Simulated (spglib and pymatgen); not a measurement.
## Sc2Co3Si5: a form to analyse

```cif
data_Co12Sc8Si20
_chemical_formula_sum 'Sc8 Co12 Si20'
_space_group_name_H-M_alt 'C2/c'
_space_group_IT_number 15
_space_group_name_Hall '-C 2yc'
_cell_length_a 10.47404
_cell_length_b 11.22102
_cell_length_c 5.34718
_cell_angle_alpha 90.000
_cell_angle_beta 118.030
_cell_angle_gamma 90.000
loop_
_space_group_symop_operation_xyz
  'x, y, z'
  '-x, -y, -z'
  '-x, y, -z+1/2'
  'x, -y, z+1/2'
  'x+1/2, y+1/2, z'
  '-x+1/2, -y+1/2, -z'
  '-x+1/2, y+1/2, -z+1/2'
  'x+1/2, -y+1/2, z+1/2'
loop_
_atom_site_label
_atom_site_type_symbol
_atom_site_symmetry_multiplicity
_atom_site_Wyckoff_symbol
_atom_site_fract_x
_atom_site_fract_y
_atom_site_fract_z
_atom_site_occupancy
Sc1 Sc 8 f 0.26751 0.13871 0.26479 1
Co1 Co 8 f 0.09737 0.36010 0.12664 1
Co2 Co 4 e 0.00000 0.00294 0.25000 1
Si1 Si 8 f 0.16886 0.09661 0.66993 1
Si2 Si 4 e 0.00000 0.21056 0.25000 1
Si3 Si 4 e 0.00000 0.51326 0.25000 1
Si4 Si 4 e 0.00000 0.22724 0.75000 1
```

Q: List the strongest reflections for neutron radiation (λ = 1.5401 Å).

A: Simulated powder pattern, neutron, λ = 1.5401 Å (kinematic, ideal powder, no thermal factors, coherent scattering alone; the 30 strongest lines at most, above 1 %, up to 2θ = 90°):

| 2θ (°) | I/Imax (%) | hkl |
|---|---|---|
| 19.18 | 17 | (200) |
| 24.62 | 37 | (021) |
| 25.22 | 28 | (-2 2 1) |
| 31.86 | 23 | (040) |
| 33.52 | 22 | (-2 0 2) |
| 36.63 | 48 | (221) |
| 37.46 | 94 | (240) |
| 37.88 | 58 | (-4 2 1) |
| 38.09 | 65 | (002) |
| 38.92 | 29 | (400) |
| 39.70 | 50 | (-4 0 2) |
| 46.92 | 100 | (-2 4 2) |
| 52.90 | 14 | (-2 6 1) |
| 54.20 | 32 | (421) |
| 55.75 | 21 | (-6 2 1) |
| 59.93 | 24 | (261) |
| 61.10 | 24 | (023) |
| 61.40 | 21 | (242) |
| 63.67 | 19 | (-6 2 3) |
| 63.68 | 22 | (-6 4 2) |
| 69.52 | 21 | (640) |
| 69.88 | 14 | (081) |
| 70.43 | 34 | (-4 0 4) |
| 74.07 | 19 | (223) |
| 77.98 | 14 | (-8 2 3) |
| 79.38 | 23 | (082)+(-4 4 4) |
| 81.58 | 35 | (-2 4 4) |
| 81.83 | 16 | (-6 6 3) |
| 83.62 | 23 | (-6 4 4) |
| 89.85 | 21 | (-4 8 3)+(2 10 0) |

Coordinates from mp-1189235 of the Materials Project (computed, not measured). By spglib and pymatgen, symprec 0.01 Å.
